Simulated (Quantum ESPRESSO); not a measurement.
How field gradients follow strain in Ba3SrO4 (Pm-3m)

```yaml
crystal:
  lattice:
    - [5.53247, 0.00000, 0.00000]
    - [0.00000, 5.53247, 0.00000]
    - [0.00000, 0.00000, 5.53247]
  atoms:
    - { symbol: Ba, position: [0.00000, 0.00000, 0.50000] }
    - { symbol: Ba, position: [0.50000, 0.00000, 0.00000] }
    - { symbol: Ba, position: [0.00000, 0.50000, 0.00000] }
    - { symbol: Sr, position: [0.50000, 0.50000, 0.50000] }
    - { symbol: O, position: [0.00000, 0.00000, 0.00000] }
    - { symbol: O, position: [0.50000, 0.50000, 0.00000] }
    - { symbol: O, position: [0.00000, 0.50000, 0.50000] }
    - { symbol: O, position: [0.50000, 0.00000, 0.50000] }
```
The cell was made here from a computed Materials Project entry: atoms relaxed in the unchanged cell (PBE without dispersion, pw.x of a modified build of Quantum ESPRESSO, symmetry kept). The parent is Ba3SrO4 in Pm-3m; whether this form has been observed was not checked. Stability against distortions was not tested.

The last row's change in full: strained by +2 % along the cube axis and by -1 % across it, atoms relaxed (PBE, pw.x of Quantum ESPRESSO); the other rows go along the same path.

Method: field gradients by the PAW reconstruction of the field gradient on a scalar-relativistic PBE ground state (Quantum ESPRESSO, JTH datasets), 22.5 Ha, k-mesh 4×4×4 through Γ. Values are those of the named site's first atom. Cores are frozen. Against all-electron runs on small test molecules, this scheme's |Vzz| missed by −2 to +6 % on O. Ba, Sr had no test against all-electron runs. Spin–orbit coupling is left out, a limit on Ba.

Unchanged cell: Vzz Ba1 (a.u.) = -0.029, Vzz Sr (a.u.) = 0.000, Vzz O1 (a.u.) = 0.000, Vzz O2 (a.u.) = 0.291, Vzz O3 (a.u.) = 0.291.

Problem. How do these values move along the path (axial strain (%): -2, +2)?

Solution. 
| axial strain (%) | Vzz Ba1 (a.u.) | Vzz Sr (a.u.) | Vzz O1 (a.u.) | Vzz O2 (a.u.) | Vzz O3 (a.u.) |
|---|---|---|---|---|---|
| -2 | -0.536 | -0.236 | -0.121 | 0.196 | 0.338 |
| 0 | -0.029 | 0.000 | 0.000 | 0.291 | 0.291 |
| +2 | 0.451 | 0.222 | 0.115 | 0.381 | 0.246 |

As single numbers, gradients under 0.02 a.u. lie near what cutoff and mesh leave (some 0.003 a.u. in our sweeps); these rows share cutoff and mesh counts, so their differences are steadier.
